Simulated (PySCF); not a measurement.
Gas-phase reaction: WO₂(OH)₂ + Cl₂ → WO₃ + O + 2 HCl

Computed with PySCF and rigid-rotor harmonic-oscillator thermochemistry at 1 bar. † marks an energy on the PBE0/def2-TZVP geometry and frequencies; other levels use their own. MP2 freezes the core. Open shells (unrestricted): O (multiplicity 3, electronic degeneracy 9); the rest are closed-shell singlets. Spin-orbit splitting is ignored; it lowers the true energy and changes the entropy of O. B3LYP is the form with VWN-RPA correlation. W: scalar-relativistic def2 core potential, no spin-orbit coupling. No R ln 2 is added for the mirror-image form of WO₂(OH)₂. MP2 isn't extrapolated to the basis-set limit; its ΔH°(298 K) is 549.7 kJ in def2-SVP and 618.4 kJ in def2-TZVPP. The harmonic model lacks anharmonicity and excited electronic states, which grow with temperature; levels with a mode under 35 cm⁻¹ are left out.

| level | ΔE electronic, kJ | ΔH°(298 K), kJ | ΔS°(298 K), J/K | ΔG°(1800 K), kJ |
|---|---|---|---|---|
| B3LYP/def2-TZVP† | 653 | 630 | 263 | 170 |
| HF/def2-TZVP† | 481 | 458 | 263 | -2 |
| MP2/def2-SVP† | 572 | 550 | 263 | 89 |
| MP2/def2-TZVPP† | 641 | 618 | 263 | 158 |
| PBE0/def2-QZVP† | 672 | 650 | 263 | 190 |
| PBE0/def2-SVP† | 646 | 624 | 263 | 163 |
| PBE0/def2-TZVP | 667 | 644 | 263 | 184 |
| LDA/def2-TZVP† | 820 | 798 | 263 | 338 |
ΔH° is lowest at HF/def2-TZVP† and highest at LDA/def2-TZVP†. No reference value is set beside these.
